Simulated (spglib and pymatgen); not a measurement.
Gd(PRu)2 in I4/mmm

Space group I4/mmm (No. 139); a = b = 4.0404 Å, c = 9.6590 Å, α = β = γ = 90.00°

```tsv
atom	site	symmetry	x	y	z
Gd	2a	4/mmm	0.0000	0.0000	0.0000
P	4e	4mm	0.0000	0.0000	0.3724
Ru	4d	-4m2	0.0000	0.5000	0.2500
```

In the conventional cell, repeated periodically, the Ru atom at (0.0000, 0.5000, 0.2500) of the first cell is replaced by Sc; no atom relaxes.

Q: Give the symmetry of the changed crystal and its independent sites.

A: Tetragonal, point group -42m (order 8, from 16), Pearson symbol tP10. Geometry alone; nothing is said of energy. Sites in one of the equivalent settings:

Space group P-4m2 (No. 115); a = b = 4.0404 Å, c = 9.6590 Å, α = β = γ = 90.00°

| atom | site | symmetry | x | y | z |
|---|---|---|---|---|---|
| Gd | 2g | 2mm. | 0.0000 | 0.5000 | 0.2500 |
| P | 2g | 2mm. | 0.5000 | 0.0000 | 0.1224 |
| Ru | 1a | -4m2 | 0.0000 | 0.0000 | 0.0000 |
| Sc | 1b | -4m2 | 0.5000 | 0.5000 | 0.0000 |
| P | 2g | 2mm. | 0.5000 | 0.0000 | 0.3776 |
| Ru | 1c | -4m2 | 0.5000 | 0.5000 | 0.5000 |
| Ru | 1d | -4m2 | 0.0000 | 0.0000 | 0.5000 |

Coordinates from mp-672215 of the Materials Project (computed, not measured). (spglib and pymatgen; tolerance 0.01 Å.)
